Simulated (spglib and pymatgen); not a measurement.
Space group P3m1 (No. 156); a = 5.697 Å, b = 5.697 Å, c = 7.313 Å, α = 90.00°, β = 90.00°, γ = 120.00°

```csv
atom,site,symmetry,x,y,z
Na,1a,3m.,0.0000,0.0000,0.9929
Na,1b,3m.,0.3333,0.6667,0.8106
Ba,1a,3m.,0.0000,0.0000,0.5125
Ba,1c,3m.,0.6667,0.3333,0.1530
P,1b,3m.,0.3333,0.6667,0.2852
P,1c,3m.,0.6667,0.3333,0.7206
O,3d,.m.,0.1850,0.3700,0.2076
O,3d,.m.,0.3718,0.1859,0.7991
O,1b,3m.,0.3333,0.6667,0.4953
O,1c,3m.,0.6667,0.3333,0.5097
```

List the spots of the zero-order Laue zone for the beam along [111].

one of each Friedel pair, out to 0.68 1/Å (kinematic intensities, thin crystal, no double diffraction; above 0.5 % of the strongest):

```csv
hkl,g (1/Å),d (Å),I (%)
1 -1 0,0.203,4.934,11
1 0 -1,0.244,4.090,9.3
0 1 -1,0.244,4.090,32
2 -1 -1,0.377,2.654,8.6
1 -2 1,0.377,2.654,8.6
2 -2 0,0.405,2.467,7.2
1 1 -2,0.445,2.247,10
2 0 -2,0.489,2.045,100
0 2 -2,0.489,2.045,1.7
3 -2 -1,0.553,1.807,4.9
2 -3 1,0.553,1.807,2.6
3 -1 -2,0.602,1.661,0.7
1 -3 2,0.602,1.661,22
3 -3 0,0.608,1.645,41
2 1 -3,0.675,1.481,9.1
```

The structure is the DFT-relaxed one (GGA, GGA+U or r2SCAN) of Materials Project entry mp-1227883. Analysis: spglib and pymatgen, 0.01 Å.
